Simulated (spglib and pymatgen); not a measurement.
Sr(BiPd)$_{2}$ structure problem

An unreduced description of a crystal follows.

```xyz
10
Lattice="-5.2593 0.0000 10.8018 -0.3331 4.8169 10.8018 -5.2593 4.8169 10.8018" Properties=species:S:1:pos:R:3 pbc="T T T"
Bi    -4.5608     6.0171    16.2402
Bi    -7.5048     3.6086    18.8331
Bi    -4.6362     3.6086    12.1006
Bi    -7.4294     6.0171    22.9728
Pd    -6.9692     6.0171    17.5425
Pd    -4.6457     6.0171    13.5304
Pd    -2.1605     3.6086    10.7412
Pd    -5.0963     3.6086    17.5308
Sr    -4.9266     6.0171    20.0986
Sr    -7.1389     3.6086    14.9747
```

### Question
Find the space group, the conventional cell and the occupied Wyckoff positions.

### Answer
Monoclinic, point group 2/m, Pearson symbol mP10; the primitive cell holds 10 atoms. Sites, in one of the equivalent choices of origin:

Space group P2₁/m (No. 11); a = 4.9262 Å, b = 4.8169 Å, c = 10.8069 Å, α = γ = 90.00°, β = 91.77°

| atom | site | symmetry | x | y | z |
|---|---|---|---|---|---|
| Sr | 2e | m | 0.7406 | 0.2500 | 0.2372 |
| Bi | 2e | m | 0.2093 | 0.7500 | 0.1200 |
| Bi | 2e | m | 0.2505 | 0.2500 | 0.5033 |
| Pd | 2e | m | 0.2435 | 0.7500 | 0.3709 |
| Pd | 2e | m | 0.3099 | 0.2500 | 0.0005 |

Structure: Materials Project mp-567114, relaxed with DFT. Analysis: spglib and pymatgen, 0.01 Å.
